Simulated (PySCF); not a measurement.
Gas-phase reaction: 3 GeF3 + 3 H → 2 GeF4 + GeH3F

Energies from PySCF (xtb for GFN2), thermal terms from the rigid-rotor harmonic-oscillator model, ideal gas at 1 bar. † marks an energy on the PBE0/def2-TZVP geometry and frequencies; other levels use their own. MP2 freezes the core. 6-31G* has spherical d functions here. Open shells (unrestricted): GeF3 (multiplicity 2), H (multiplicity 2); the rest are closed-shell singlets. GFN2 has no spin-polarisation term. B3LYP is the form with VWN-RPA correlation. Ge: all electrons, no relativistic terms. GeF3: computed as isolated molecules; such fragments, hydroxides, amides, oligomers or adducts are transient or little studied in the gas. MP2 isn't extrapolated to the basis-set limit; its ΔH°(298 K) is -1011.6 kJ in def2-SVP and -1036.2 kJ in def2-TZVPP. The harmonic model lacks anharmonicity and excited electronic states, which grow with temperature; levels with a mode under 35 cm⁻¹ are left out.

```csv
level,"ΔE electronic, kJ","ΔH°(298 K), kJ","ΔS°(298 K), J/K","ΔG°(1800 K), kJ"
B3LYP/6-31G*,-1043,-993,-387,-256
GFN2-xTB,-919,-869,-426,-58
HF/6-31G*,-877,-824,-385,-89
HF/def2-TZVP†,-888,-837,-385,-104
MP2/def2-SVP†,-1062,-1012,-385,-278
MP2/def2-TZVPP†,-1087,-1036,-385,-303
PBE/def2-SVP,-1004,-956,-387,-221
PBE/def2-TZVP†,-997,-946,-385,-212
PBE0/def2-SVP†,-1050,-999,-385,-266
```
ΔH° is lowest at MP2/def2-TZVPP† and highest at HF/6-31G*. No reference value is set beside these.
